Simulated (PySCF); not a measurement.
Gas-phase reaction: InHCl2 + N2H2 + Cl → InCl3.NH3 + N

Energies from PySCF, thermal terms from the rigid-rotor harmonic-oscillator model, ideal gas at 1 bar. † marks an energy on the PBE0/def2-TZVP geometry and frequencies. Open shells (unrestricted): Cl (multiplicity 2), N (multiplicity 4); the rest are closed-shell singlets. Spin-orbit splitting is ignored; it lowers the true energy and changes the entropy of Cl. B3LYP is the form with VWN-RPA correlation. In: scalar-relativistic def2 core potential, no spin-orbit coupling. Adducts (InCl3.NH3) have no counterpoise correction, and HF, PBE, BLYP, B3LYP and PBE0 lack dispersion. InHCl2, InCl3.NH3: computed as isolated molecules; such fragments, hydroxides, amides, oligomers or adducts are transient or little studied in the gas.

PBE/def2-TZVP† gives ΔH°(298 K) = -122 kJ.

Task: What do ωB97M-V/def2-TZVP†, B3LYP/def2-TZVP†, PBE0/def2-QZVP† give?

Result: ωB97M-V/def2-TZVP†: -182 kJ; B3LYP/def2-TZVP†: -141 kJ; PBE0/def2-QZVP†: -174 kJ. For scale, ΔH°(298 K) is -122 kJ at this level, -182 kJ at ωB97M-V/def2-TZVP†, and runs from -357 to -96 kJ over the 16 levels computed.
